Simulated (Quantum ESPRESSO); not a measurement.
# A self-consistent single point of Ag₂O (Pn-3m, 6 atoms in the cell) with Quantum ESPRESSO

Method: PBE, PseudoDojo standard norm-conserving (PBE) pseudopotentials (plane waves; Quantum ESPRESSO).

Input as run:

```fortran
&CONTROL
  calculation = 'scf'
  prefix = 'pwscf'
  outdir = './out'
  pseudo_dir = './'
  tprnfor = .true.
  tstress = .true.
/
&SYSTEM
  ibrav = 1
  celldm(1) = 9.152926279
  nat = 6
  ntyp = 2
  ecutwfc = 85
  occupations = 'smearing'
  smearing = 'fermi-dirac'
  degauss = 0.0036749
/
&ELECTRONS
  conv_thr = 1.0e-11
  mixing_beta = 0.3
/
ATOMIC_SPECIES
Ag   107.8682  Ag.upf
O     15.9990  O.upf
ATOMIC_POSITIONS {angstrom}
Ag    3.632640000    1.210880000    3.632640000
Ag    1.210880000    3.632640000    3.632640000
Ag    3.632640000    3.632640000    1.210880000
Ag    1.210880000    1.210880000    1.210880000
O     0.000000000    0.000000000    0.000000000
O     2.421760000    2.421760000    2.421760000
K_POINTS {automatic}
5 5 5  0 0 0
```

The program printed (abridged):

```
     G-vector sticks info
     --------------------
     sticks:   dense  smooth     PW     G-vecs:    dense   smooth      PW
     Sum        2249    2249    621                80989    80989   11753

     bravais-lattice index     =            1
     lattice parameter (alat)  =       9.1529  a.u.
     unit-cell volume          =     766.7961 (a.u.)^3
     number of atoms/cell      =            6
     number of atomic types    =            2
     number of electrons       =        88.00
     number of Kohn-Sham states=           53
     kinetic-energy cutoff     =      85.0000  Ry
     charge density cutoff     =     340.0000  Ry
     scf convergence threshold =      1.0E-11
     mixing beta               =       0.3000
     number of iterations used =            8  plain     mixing
     Exchange-correlation= PBE
                           (   1   4   3   4   0   0   0)

     crystal axes: (cart. coord. in units of alat)
               a(1) = (   1.000000   0.000000   0.000000 )
               a(2) = (   0.000000   1.000000   0.000000 )
               a(3) = (   0.000000   0.000000   1.000000 )

     reciprocal axes: (cart. coord. in units 2 pi/alat)
               b(1) = (  1.000000  0.000000  0.000000 )
               b(2) = (  0.000000  1.000000  0.000000 )
               b(3) = (  0.000000  0.000000  1.000000 )

     ./Ag.upf
     Pseudo is Norm-conserving + core correction, Zval = 19.0
     Using radial grid of 1538 points,  6 beta functions with:

     ./O.upf
     Pseudo is Norm-conserving + core correction, Zval =  6.0
     Using radial grid of  936 points,  5 beta functions with:

     atomic species   valence    mass     pseudopotential
     Ag               19.00   107.86820     Ag( 1.00)
     O                 6.00    15.99900     O ( 1.00)

     48 Sym. Ops., with inversion, found (24 have fractional translation)

   Cartesian axes

     site n.     atom                  positions (alat units)
         1        Ag     tau(   1) = (   0.7500000   0.2500000   0.7500000  )
         2        Ag     tau(   2) = (   0.2500000   0.7500000   0.7500000  )
         3        Ag     tau(   3) = (   0.7500000   0.7500000   0.2500000  )
         4        Ag     tau(   4) = (   0.2500000   0.2500000   0.2500000  )
         5        O      tau(   5) = (   0.0000000   0.0000000   0.0000000  )
         6        O      tau(   6) = (   0.5000000   0.5000000   0.5000000  )

     number of k points=    10  Fermi-Dirac smearing, width (Ry)=  0.0037
                       cart. coord. in units 2pi/alat
        k(    1) = (   0.0000000   0.0000000   0.0000000), wk =   0.0160000
        k(    2) = (   0.0000000   0.0000000   0.2000000), wk =   0.0960000
        k(    3) = (   0.0000000   0.0000000   0.4000000), wk =   0.0960000
   [... 7 lines left out ...]

     Dense  grid:    80989 G-vectors     FFT dimensions: (  54,  54,  54)

     Initial potential from superposition of free atoms

     starting charge      87.9981, renormalised to      88.0000

     Self-consistent Calculation

     iteration #  1     ecut=    85.00 Ry     beta= 0.30
     Davidson diagonalization with overlap
     ethr =  1.00E-02,  avg # of iterations =  4.8

     total energy              =   -1305.75668297 Ry
     estimated scf accuracy    <       1.21937122 Ry

     iteration #  2     ecut=    85.00 Ry     beta= 0.30
     Davidson diagonalization with overlap
     ethr =  1.39E-03,  avg # of iterations =  2.0

     total energy              =   -1306.01801445 Ry
     estimated scf accuracy    <       0.06102188 Ry

     iteration #  3     ecut=    85.00 Ry     beta= 0.30
     Davidson diagonalization with overlap
     ethr =  6.93E-05,  avg # of iterations =  3.2

     total energy              =   -1306.02126616 Ry
     estimated scf accuracy    <       0.01332282 Ry

   [... 9 blocks of this kind left out ...]

     iteration # 13     ecut=    85.00 Ry     beta= 0.30
     Davidson diagonalization with overlap
     ethr =  2.85E-13,  avg # of iterations =  2.0

     total energy              =   -1306.02169038 Ry
     estimated scf accuracy    <          1.6E-10 Ry

     iteration # 14     ecut=    85.00 Ry     beta= 0.30
     Davidson diagonalization with overlap
     ethr =  1.79E-13,  avg # of iterations =  2.0

     End of self-consistent calculation

          k = 0.0000 0.0000 0.0000 ( 10131 PWs)   bands (ev):

   -81.1876 -81.1860 -81.1860 -81.1860 -44.7367 -44.7179 -44.7179 -44.7179
   -44.6640 -44.6640 -44.6537 -44.6537 -44.6537 -44.6487 -44.6487 -44.6487
    -8.6328  -8.0653   3.4140   3.4140   3.4140   5.4599   5.7218   5.7218
     5.9100   5.9100   5.9100   6.3431   6.3431   6.3431   6.6885   6.6885
     6.8347   6.8347   6.8347   7.0125   7.0125   7.0125   7.1476   7.1476
     7.1476   9.5196   9.5897   9.5897   9.5897  11.8887  11.8887  16.5015
    16.5015  16.5015  18.0492  18.1906  18.1906

          k = 0.0000 0.0000 0.2000 ( 10151 PWs)   bands (ev):

   -81.1874 -81.1862 -81.1860 -81.1860 -44.7349 -44.7197 -44.7178 -44.7178
   -44.6630 -44.6626 -44.6547 -44.6534 -44.6534 -44.6502 -44.6491 -44.6491
    -8.5806  -8.1217   3.5339   3.5339   3.5822   5.4560   5.4742   5.4742
     5.6348   5.8134   5.9540   6.1694   6.3447   6.3447   6.7193   6.7507
     6.8066   6.9029   6.9029   6.9186   6.9974   7.0893   7.0893   7.4457
     7.4457   8.7996   9.4840   9.4840   9.9888  12.3687  12.3840  16.0653
    16.4051  16.4051  17.0802  17.7589  17.7589

   [... 8 blocks of this kind left out ...]

     the Fermi energy is     9.6621 ev

!    total energy              =   -1306.02169038 Ry
     estimated scf accuracy    <          2.9E-13 Ry
     smearing contrib. (-TS)   =      -0.00021232 Ry
     internal energy E=F+TS    =   -1306.02147807 Ry

     The total energy is F=E-TS. E is the sum of the following terms:
     one-electron contribution =    -693.78849466 Ry
     hartree contribution      =     381.31091389 Ry
     xc contribution           =    -201.63885789 Ry
     ewald contribution        =    -791.90503941 Ry

     convergence has been achieved in  14 iterations

     Forces acting on atoms (cartesian axes, Ry/au):

     atom    1 type  1   force =     0.00000000   -0.00000000   -0.00000000
   [... zero for the other atoms too ...]

     Total force =     0.000000     Total SCF correction =     0.000000

          total   stress  (Ry/bohr**3)                   (kbar)     P=      -12.81
  -0.00008708   0.00000000   0.00000000          -12.81        0.00        0.00
   0.00000000  -0.00008708   0.00000000            0.00      -12.81        0.00
   0.00000000   0.00000000  -0.00008708            0.00        0.00      -12.81

   JOB DONE.
```

The run converged in 14 iterations.

The starting cell has typed, rounded lattice constants, without a prior relaxation at this level. Its lattice was rescaled by a random factor within 2.5 % of one. The run gives no clean gap (levels at the Fermi energy touch, overlap or are partly filled at this smearing), which alone does not show that the compound is a metal.

Cost on one core of a shared machine: roughly 2 min.
